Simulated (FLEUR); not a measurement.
FLEUR run on Li₂Se (P1, 3 atoms in the cell): self-consistent single point.

Level of theory: FLEUR with LDA (Perdew-Zunger), all-electron FLAPW (FLEUR), scalar-relativistic valence.

```xyz
3
Lattice="0.0000 3.0000 3.0000 3.0000 0.0000 3.0000 3.0000 3.0000 0.0000" Properties=species:S:1:pos:R:3 pbc="T T T"
Li     1.4803     1.4876     1.5221
Li     4.4936     4.5180     4.4626
Se     0.0261    -0.0057     0.0153
```

Reference input (self-consistent single point, DFT, PBE, all-electron FLAPW (FLEUR), scalar-relativistic valence): Kmax = 3.8 1/bohr; GmaxXC = 11.4 1/bohr; xcFunctional = pbe; jspins = 1; l_soc = F; mode = hist; fermiSmearingEnergy = 0.00073499 Htr; mesh (inpgen div1-3) = 5 5 5; inpgen gamma flag = false; Gmax = 11.4 1/bohr; numbands = 0; maxIterBroyd = 40. This run's input differs from it in these lines:

```diff
@@ -15,2 +15,3 @@
 &comp jspins=1 /
+&exco xctyp='pz' /
 &kpt div1=5 div2=5 div3=5 /
@@ -27,3 +28,3 @@
       <coreElectrons ctail="T" frcor="F" kcrel="0" coretail_lmax="0"/>
-      <xcFunctional name="pbe" relativisticCorrections="F"/>
+      <xcFunctional name="pz" relativisticCorrections="F"/>
       <magnetism jspins="1"/>
```

Log, with long lists cut:

```
 Iteration:     1   Distance:       3.90762452 me/bohr^3
 Iteration:     2   Distance:       3.59932925 me/bohr^3
 Iteration:     3   Distance:       1.64949180 me/bohr^3
 Iteration:     4   Distance:       0.70803062 me/bohr^3
 Iteration:     5   Distance:       0.74760312 me/bohr^3
   [... 5 lines left out ...]
 Iteration:    11   Distance:       0.00019629 me/bohr^3
 Iteration:    12   Distance:       0.00011138 me/bohr^3
 Iteration:    13   Distance:       0.00003350 me/bohr^3
 Iteration:    14   Distance:       0.00000166 me/bohr^3
 Reset of history
 Run finished successfully
 Stop message:
   Structural relaxation: new displacements generated

[file out, last iteration]
             iter=     15
[...]
          total density-effective poten   -3.9119678983E+03
          total charge density-energy d   -8.8409699526E+01
 Updated energy parameters for spin:           1
[...]
 fermi energy and band-weighting factors:

[...]
FERMIE:
          first approx. to ef    (T=0)  :   0.055774 htr   (energy of the highest occ. eigenvalue)
          number of occ. states  (T=0)  :        567
          first approx. to seigv (T=0)  : -16.970314 htr
          sum of weights of occ. states :   9.000000
          sum of semicore charge        :   0.000000 e
FERHIS:  Fermi-Energy by histogram:
          bandgap                     :   0.115346 htr
   [... lines left out ...]
          charge neutrality (T=0)     :   0.000000    (zero if the highest occ. eigenvalue is "entirely" occupied)
 Direct bandgap for spin            1 :   0.11838571056638916       Htr
 ---->    free energy=                     -2442.0438476418 htr
   [... lines left out ...]
 TOTAL FORCE FOR ATOM TYPE=  1  X=  2.797   Y=  2.811   Z=  2.876
                       FX_TOT= 0.001635 FY_TOT= 0.000578 FZ_TOT=-0.000964
 TOTAL FORCE FOR ATOM TYPE=  2  X= -2.847   Y= -2.800   Z= -2.905
                       FX_TOT= 0.001022 FY_TOT=-0.001360 FZ_TOT= 0.002567
 TOTAL FORCE FOR ATOM TYPE=  3  X=  0.049   Y= -0.011   Z=  0.029
                       FX_TOT=-0.002517 FY_TOT= 0.000744 FZ_TOT=-0.001518
```

The run converged in 14 iterations. FLEUR gives forces in its relaxation mode, with a further iteration, so its stop message speaks of a relaxation. Against the reference run the gap on the mesh goes from 3.311 to 3.139 eV.

The starting cell has typed, rounded lattice constants, without a prior relaxation at this level. Its atoms were displaced at random from the sites of space group no. 225. Values depend on the basis (sphere radii, cutoffs, local orbitals), which need not be converged.

Cost on one core of a shared machine: roughly 2 min.
